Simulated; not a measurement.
Dissociation curve of PH, triplet.

CASSCF(6,5)/aug-cc-pVDZ.

The active space was taken from AVAS on the full valence shells. The lowest solution found at each distance is kept, so the active orbitals can change their character along the curve. Natural occupation numbers of the active orbitals:

| R / Å | occupations |
|---|---|
| 1.07 | 2.00 1.98 1.00 1.00 0.03 |
| 1.13 | 1.99 1.98 1.00 1.00 0.03 |
| 1.23 | 1.99 1.98 1.00 1.00 0.03 |
| 1.26 | 1.99 1.98 1.00 1.00 0.03 |
| 1.33 | 1.99 1.98 1.00 1.00 0.03 |
| 1.39 | 1.99 1.98 1.00 1.00 0.03 |
| 1.43 | 1.99 1.97 1.00 1.00 0.03 |
| 1.48 | 1.99 1.97 1.00 1.00 0.04 |
| 1.52 | 1.99 1.97 1.00 1.00 0.04 |
| 1.56 | 1.99 1.96 1.00 1.00 0.04 |
| 1.66 | 2.00 1.95 1.00 1.00 0.06 |
| 1.73 | 2.00 1.94 1.00 1.00 0.07 |
| 1.89 | 2.00 1.90 1.00 1.00 0.10 |
| 2.12 | 2.00 1.82 1.00 1.00 0.19 |
| 2.36 | 2.00 1.69 1.00 1.00 0.31 |
| 2.59 | 2.00 1.54 1.00 1.00 0.46 |
| 2.85 | 2.00 1.38 1.00 1.00 0.62 |
| 3.15 | 2.00 1.24 1.00 1.00 0.76 |
| 3.53 | 2.00 1.14 1.00 1.00 0.86 |
| 3.92 | 2.00 1.08 1.00 1.00 0.92 |
| 4.29 | 2.00 1.05 1.00 1.00 0.95 |
| 4.97 | 2.00 1.02 1.00 1.00 0.98 |
| 5.72 | 2.00 1.01 1.00 1.00 0.99 |
